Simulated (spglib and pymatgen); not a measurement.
# CeSi2Ru3 in P6/mmm

Space group P6/mmm (No. 191); a = b = 5.630 Å, c = 3.601 Å, α = β = 90.00°, γ = 120.00°

```
atom  site  symmetry       x       y       z
----  ----  --------  ------  ------  ------
Ce      1a     6/mmm  0.0000  0.0000  0.0000
Si      2c      -6m2  0.3333  0.6667  0.0000
Ru      3g       mmm  0.5000  0.5000  0.5000
```

In a 2×2×2 supercell of the conventional cell, repeated periodically, the Si atom at (0.3333, 0.6667, 0.0000) of the first cell is replaced by Sc; no atom relaxes.

Task: What space group results, and how do the sites split?

Result: Hexagonal, point group -6m2 (order 12, from 24), Pearson symbol hP48. Geometry alone; nothing is said of energy. Sites in one of the equivalent settings:

Space group P-6m2 (No. 187); a = b = 11.2596 Å, c = 7.2016 Å, α = β = 90.00°, γ = 120.00°

| atom | site | symmetry | x | y | z |
|---|---|---|---|---|---|
| Ce | 3j | mm2 | 0.3333 | 0.1667 | 0.0000 |
| Ce | 3k | mm2 | 0.3333 | 0.1667 | 0.5000 |
| Ce | 1c | -6m2 | 0.3333 | 0.6667 | 0.0000 |
| Ce | 1d | -6m2 | 0.3333 | 0.6667 | 0.5000 |
| Sc | 1a | -6m2 | 0.0000 | 0.0000 | 0.0000 |
| Si | 1b | -6m2 | 0.0000 | 0.0000 | 0.5000 |
| Si | 3j | mm2 | 0.0000 | 0.5000 | 0.0000 |
| Si | 3k | mm2 | 0.5000 | 0.5000 | 0.5000 |
| Si | 3j | mm2 | 0.1667 | 0.3333 | 0.0000 |
| Si | 3k | mm2 | 0.1667 | 0.3333 | 0.5000 |
| Si | 1e | -6m2 | 0.6667 | 0.3333 | 0.0000 |
| Si | 1f | -6m2 | 0.6667 | 0.3333 | 0.5000 |
| Ru | 6n | .m. | 0.0833 | 0.1667 | 0.2500 |
| Ru | 6n | .m. | 0.5833 | 0.1667 | 0.2500 |
| Ru | 12o | 1 | 0.0833 | 0.4167 | 0.2500 |

Coordinates from mp-30043 of the Materials Project (computed, not measured). Worked out with spglib and pymatgen to 0.01 Å.
